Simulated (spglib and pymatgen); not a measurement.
The cell below is in an arbitrary setting: basis, origin, orientation and order of atoms are not standard.

```
TbB2Ru3
1.0
    2.98698    -6.27283     6.46977
    2.86232     0.80769    -0.53838
   -4.53236     4.25104    -0.75120
B Ru Tb
2 3 1
Direct
  0.05707   0.31668   0.47891
  0.72374   0.31668   0.47891
  0.39041   0.31668   0.97891
  0.89041   0.81668   0.47891
  0.89041   0.31668   0.97891
  0.39041   0.31668   0.47891
```

**Question.** What is the symmetry of this crystal? Give space group, standard cell and sites.

**Answer.** Hexagonal, point group 6/mmm, Pearson symbol hP6; the primitive cell holds 6 atoms. Sites, in one of the equivalent choices of origin:

Space group P6/mmm (No. 191); a = b = 5.481 Å, c = 3.022 Å, α = β = 90.00°, γ = 120.00°

| atom | site | symmetry | x | y | z |
|---|---|---|---|---|---|
| Tb | 1a | 6/mmm | 0.0000 | 0.0000 | 0.0000 |
| B | 2c | -6m2 | 0.3333 | 0.6667 | 0.0000 |
| Ru | 3g | mmm | 0.5000 | 0.5000 | 0.5000 |

Coordinates from mp-3186 of the Materials Project (computed, not measured). (spglib and pymatgen; tolerance 0.01 Å.)
